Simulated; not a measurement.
CCl2F2, triplet, at the geometry of the source list (a higher spin typed on purpose: for a closed-shell molecule this is an excited state), atoms displaced at random by about 0.08 Å a coordinate; HF/6-31G, gradient.

The program was given this input:
Input for the program:
```yaml
crystal:
  periodic: [false, false, false]
  atoms:
    - {symbol: F, position_ang: [-0.16972442, -0.92898409, -0.97811501]}
    - {symbol: C, position_ang: [0.08790327, -0.08330701, 0.08065186]}
    - {symbol: F, position_ang: [-0.07150283, -0.87248235, 1.10804445]}
    - {symbol: Cl, position_ang: [-1.32031199, 1.06856139, -0.10516610]}
    - {symbol: Cl, position_ang: [1.54340343, 0.76465630, -0.01457141]}
basis:
  gaussian:
    orbitals: 6-31G
hamiltonian:
  xc: hf
magnetization: {spin_polarized: true, initial_magnetization: 2}
output: {forces: true}
```

It wrote (shortened):

```
Functional definition: HF
558 factors; integrals over basis functions are off by at most 1.3e-4 eV
mean field evaluation 1: about -31432.6003 eV, gradient 2.5e1 eV
mean field evaluation 2: about -31433.0946 eV, gradient 2.5e1 eV
mean field evaluation 4: about -31436.8569 eV, gradient 3.4e0 eV
mean field evaluation 8: about -31437.7891 eV, gradient 7.7e-1 eV
mean field evaluation 16: about -31437.8932 eV, gradient 3.1e-1 eV
mean field evaluation 32: about -31437.6162 eV, gradient 4.7e0 eV
mean field evaluation 64: about -31437.7748 eV, gradient 8.0e-2 eV
mean field evaluation 96: about -31437.7748 eV, gradient 6.3e-2 eV
mean field evaluation 128: about -31437.8081 eV, gradient 1.3e0 eV
mean field -31437.89408779 eV, -1155.3212983563 hartree, gradient 2.7e-6 eV, S^2 2.007844; 2 other end points of the search recorded, 0 dependent functions left out
the calculation of the forces begins
reference -31437.89408779 eV, -1155.3212983563 hartree; 30, 28 occupied and 23, 25 virtual orbitals, 558 factors
Total energy: -31437.89408779 eV, -1155.3212983563 hartree
Atom 0 at    -0.169724    -0.928984    -0.978115 Å, force     0.498743     0.143759    -0.977963 eV/Å
Atom 1 at     0.087903    -0.083307     0.080652 Å, force     5.688282    -7.335199    -0.967636 eV/Å
Atom 2 at    -0.071503    -0.872482     1.108044 Å, force     0.185622    -1.584406     3.312664 eV/Å
Atom 3 at    -1.320312     1.068561    -0.105166 Å, force    -9.859524     7.667371    -1.197246 eV/Å
Atom 4 at     1.543403     0.764656    -0.014571 Å, force     3.486877     1.108475    -0.169819 eV/Å
Dipole moment:    -0.215964     0.393519     0.033558 e Å
```
